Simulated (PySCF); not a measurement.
H4Cl2GeSSi (SMILES Cl[SiH](Cl)[S][GeH3]), singlet, geometry from GFN2-xTB, atoms displaced at random by about 0.08 Å a coordinate. Base run: TPSS/STO-3G, gradient (PySCF).

PySCF was given this input:
```python
from pyscf import gto, scf, dft

mol = gto.M(
    atom='''
Si    1.24069179    0.74210906   -0.37832950
Cl   -0.06957758    1.77674056    0.76642257
Cl    2.78415414    0.25187289    0.75615311
S     0.08863833   -1.27130363   -0.90250941
Ge   -1.84606401   -0.80856872   -0.02825594
H     1.49689010    1.22368248   -1.65802612
H    -2.38556169    0.36696257   -0.73864466
H    -2.65817027   -1.92362254   -0.38133036
H    -1.93099107   -0.45308404    1.40748105
''',
    basis='sto-3g',
    verbose=4,
)

mf = dft.RKS(mol)
mf.xc = 'tpss'
mf.kernel()
g = mf.nuc_grad_method()
grad = g.kernel()
```

The coordinate followed is x of atom 2.

Each row names what was changed in the base input (with any setting that the change needs).

| change | dE/dx (Eh/bohr) | net force (Eh/bohr) |
|---|---|---|
| base | 0.020327 | 0.000065 |
| finite difference step (bohr) = 1e-4; conv_tol = 1e-11 | 0.020322 | - |
| grids.level = 5; grid_response = on | 0.020314 | 0.000000 |
| conv_tol = 1e-11 | 0.020328 | 0.000065 |
| grid_response = on | 0.020322 | 0.000000 |
| conv_tol = 1e-4 | 0.020249 | 0.000065 |
| density fitting = on | 0.020325 | 0.000065 |
| finite difference step (bohr) = 0.2; conv_tol = 1e-11 | 0.021005 | - |
| grids.level = 1; grid_response = off | 0.019491 | 0.001264 |
| finite difference step (bohr) = 0.01; conv_tol = 1e-11 | 0.020324 | - |
| density fitting = on; auxbasis_response = off | 0.020083 | 0.000545 |
| finite difference step (bohr) = 1e-5; conv_tol = 1e-11 | 0.020322 | - |

The net force is zero for an exact gradient.
